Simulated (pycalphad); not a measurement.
An equivalent pycalphad script:

```python
from pycalphad import Database, equilibrium, calculate, variables as v
import numpy as np
db = Database('COST507.tdb')
comps = ['MG', 'ZN', 'CU', 'VA']
phases = ['BCC_B2', 'CUMG2', 'CUZN_GAMMA', 'FCC_A1', 'HCP_A3', 'HCP_ZN', 'LAVES_C14', 'LAVES_C15', 'LAVES_C36', 'LIQUID', 'MG2ZN11', 'MG2ZN3', 'MG7ZN3', 'MGZN', 'MGZN2']
eq = equilibrium(db, comps, phases, {v.X('ZN'): 0.0322, v.X('CU'): 0.0611, v.T: np.arange(1050, 349, -20), v.P: 101325, v.N: 1}, output=['HM', 'SM'])
```

All values are pycalphad results on the COST 507 light-alloy database (1999) (1 atm), not direct measurements. These are 1990s assessments: newer ones move some temperatures and phases. Phase fractions are per mole of atoms. Kinetics are ignored, which matters at the lower temperatures.

Results at three of the temperatures:

```
T = 1050.00 K, P = 101325 Pa, N = 1 mol of atoms
G = -56064 J/mol, H = 28379 J/mol, S = 80.42 J/(mol K)  (SER reference)
chemical potentials (J/mol): Mg -51854, Zn -103024, Cu -93791
phase             fraction      x(Mg)      x(Zn)      x(Cu)
LIQUID              1.0000     0.9067     0.0322     0.0611
```

```
T = 970.00 K, P = 101325 Pa, N = 1 mol of atoms
G = -49737 J/mol, H = 25635 J/mol, S = 77.70 J/(mol K)  (SER reference)
chemical potentials (J/mol): Mg -45686, Zn -94507, Cu -86260
phase             fraction      x(Mg)      x(Zn)      x(Cu)
LIQUID              1.0000     0.9067     0.0322     0.0611
```

```
T = 690.00 K, P = 101325 Pa, N = 1 mol of atoms
G = -30232 J/mol, H = 8279 J/mol, S = 55.81 J/(mol K)  (SER reference)
chemical potentials (J/mol): Mg -27474, Zn -61083, Cu -54915
phase             fraction      x(Mg)      x(Zn)      x(Cu)
HCP_A3              0.8195     0.9952     0.0046   0.000225
CUMG2               0.0918     0.6667       none     0.3333
LAVES_C15           0.0887     0.3378     0.3204     0.3418
```

Changes of the phase set, refined by bisection:

| T (°C) | phases above | phases below |
|---|---|---|
| 570.6 | liquid | hcp + liquid |
| 447.3 | hcp + liquid | CUMG2 + hcp + liquid |
| 440.3 | CUMG2 + hcp + liquid | CUMG2 + hcp + LAVES_C15 |

Database names, with the compositions (at.%) that they take in these runs: CUMG2: Mg 67 Cu 33; LAVES_C15: Zn 32-36 Mg 33 Cu 30-34. HCP_A3 is hcp. An entry "none" or "no" means that the model of the phase leaves that element out.
